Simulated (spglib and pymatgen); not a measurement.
# VO$_{2}$F: a form to analyse

This cell was written in a non-standard basis with a shifted origin.

```xyz
8
Lattice="4.4287 2.4864 0.0000 -4.4287 2.4864 0.0000 1.6151 -2.4864 4.3403" Properties=species:S:1:pos:R:3 pbc="T T T"
F      3.8448     0.0308     3.5066
F      0.8229     2.1161     1.3365
O      0.0112    -0.3772     1.2859
O      1.2510     0.6134     3.4805
O     -1.3956     0.0377     3.4561
O     -1.7709     1.5335     1.3103
V      0.8913     3.6395     0.0168
V     -0.5155     0.9937     2.1870
```

What is the symmetry of this crystal? Give space group, standard cell and sites.

Monoclinic, point group m, Pearson symbol mS16; the primitive cell holds 8 atoms. Sites, in one of the equivalent choices of origin:

Space group Cc (No. 9); a = 8.857 Å, b = 4.973 Å, c = 5.173 Å, α = 90.00°, β = 122.95°, γ = 90.00°

```
atom  site  symmetry       x       y       z
----  ----  --------  ------  ------  ------
V       4a         1  0.0006  0.2340  0.8105
O       4a         1  0.2947  0.1575  0.1085
O       4a         1  0.4941  0.5417  0.1029
F       4a         1  0.0894  0.5403  0.1145
```

Coordinates from mp-753203 of the Materials Project (computed, not measured). Analysis: spglib and pymatgen, 0.01 Å.
